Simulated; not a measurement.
Space group R3m, hexagonal axes (No. 160); a = b = 3.575 Å, c = 21.236 Å, α = β = 90.00°, γ = 120.00°

```json
[
 {"atom": "Zr", "site": "3a", "symmetry": "3m", "x": "0.0000", "y": "0.0000", "z": "0.0000"},
 {"atom": "S", "site": "3a", "symmetry": "3m", "x": "0.0000", "y": "0.0000", "z": "0.7407"},
 {"atom": "S", "site": "3a", "symmetry": "3m", "x": "0.0000", "y": "0.0000", "z": "0.5926"}
]
```

**Question.** Describe the stacking of atomic layers parallel to (001) and the surface mesh of an ideal cut.

**Answer.** Surface mesh 3.575 Å × 3.575 Å, angle 120.0°, area 11.07 Å². The stacking repeats (up to a lateral shift) every 7.079 Å. Layers (atoms within 0.1 Å grouped), per mesh:

```tsv
layer	height (Å)	atoms	formal charge	gap to next (Å)
1	0.00	S	-2	1.57
2	1.57	Zr	+4	1.57
3	3.14	S	-2	3.93
```

With formal charges Zr +4, S -2: the layers are charged, but a repeat unit that starts at layer 1 has no dipole, Tasker type II (non-polar for that cut).

Relaxed structure: PBE, not spin-polarised, no dispersion term. This is a model phase: the elements were set into a structure type, and it need not exist. (spglib and pymatgen; tolerance 0.01 Å.)
